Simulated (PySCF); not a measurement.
All values below come from TPSSh-D3(BJ)/def2-TZVP // PBE-D3(BJ)/def2-SVP (PySCF). Isolated molecules, 0 K electronic values unless said otherwise. One relaxed conformer stands for a flexible species; it need not be the lowest. 

Reference species: [Zr(OH)4] (neutral, multiplicity 1).

| Quantity | Value |
|---|---|
| mean distance from the central atom to its bonded neighbours | 1.939 Å |
| HOMO–LUMO gap | 7.31 eV |

Changed species: [Zr(OH)(NH2)3] (3 of 4 OH replaced by NH2; the reference has 0 of 4 OH replaced by NH2).

What does the change do to the mean distance from the central atom to its bonded neighbours and HOMO–LUMO gap?

the mean distance from the central atom to its bonded neighbours rises by 0.091 Å, to 2.030 Å; the HOMO–LUMO gap decreases by 1.63 eV, to 5.68 eV.
